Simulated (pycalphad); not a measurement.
Source of the numbers: pycalphad with the COST 507 light-alloy database (1999); pressure 1 atm. These are 1990s assessments: newer ones move some temperatures and phases. Not assessed as a whole: an extrapolation from subsystems, which can miss ternary compounds. Amounts are mole fractions of atoms.

**Question.** Give the equilibrium state of Al-38.11Cu-3.244Cr (wt.%) at 960 K.

**Answer.** LIQUID, fraction 0.893, with 42.2 Cu, 0.11 Cr wt.%; AL4CR, fraction 0.107, with no Cu, 32.5 Cr wt.%.

**Question.** Give the equilibrium state of Al-38.11Cu-3.244Cr (wt.%) at 560 K.

**Answer.** ALCU_THETA, fraction 0.637, with 53.9 Cu, no Cr wt.%; FCC_A1, fraction 0.198, with 0.40 Cu, 0.01 Cr wt.%; AL13CR2, fraction 0.165, with no Cu, 22.9 Cr wt.%.

Database names, with the compositions (at.%) that they take in these runs: AL4CR: Al 80 Cr 20; ALCU_THETA: Al 67 Cu 32; AL13CR2: Al 87 Cr 13. FCC_A1 is fcc. An entry "none" or "no" means that the model of the phase leaves that element out.
